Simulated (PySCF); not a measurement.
Gas-phase reaction: PH + i-Si4H10 + 3 PH3 = 4 H3SiPH2

Computed with PySCF and rigid-rotor harmonic-oscillator thermochemistry at 1 bar. † marks an energy on the PBE0/def2-TZVP geometry and frequencies; other levels use their own. MP2 freezes the core. 6-31G* has spherical d functions here. Open shells (unrestricted): PH (multiplicity 3); the rest are closed-shell singlets. B3LYP is the form with VWN-RPA correlation. MP2 isn't extrapolated to the basis-set limit.

BLYP/def2-TZVP† gives ΔH°(298 K) = -254 kJ.

**Question.** What do LDA/def2-TZVP†, B3LYP/6-31G*, MP2/def2-SVP† give?

**Answer.** LDA/def2-TZVP†: -325 kJ; B3LYP/6-31G*: -246 kJ; MP2/def2-SVP†: -229 kJ. For scale, ΔH°(298 K) is -254 kJ at this level, -286 kJ at ωB97M-V/def2-TZVP†, and runs from -325 to -153 kJ over the 17 levels computed.
